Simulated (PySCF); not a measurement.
Gas-phase reaction: 3 SnF₂ + 2 NF₃ ⇌ 3 SnF₄ + N₂

Computed with PySCF and rigid-rotor harmonic-oscillator thermochemistry at 1 bar. † marks an energy on the PBE0/def2-TZVP geometry and frequencies. MP2 freezes the core. All species are closed-shell singlets. B3LYP is the form with VWN-RPA correlation. Sn: scalar-relativistic def2 core potential, no spin-orbit coupling. MP2 isn't extrapolated to the basis-set limit.

MP2/def2-SVP† gives ΔH°(298 K) = -1507 kJ.

Q: What do r2SCAN/def2-TZVP†, M06-2X/def2-TZVP†, B3LYP/def2-TZVP† give?

A: r2SCAN/def2-TZVP†: -1258 kJ; M06-2X/def2-TZVP†: -1418 kJ; B3LYP/def2-TZVP†: -1217 kJ. For scale, ΔH°(298 K) is -1507 kJ at this level, -1296 kJ at ωB97M-V/def2-TZVP†, and runs from -1527 to -64 kJ over the 18 levels computed.
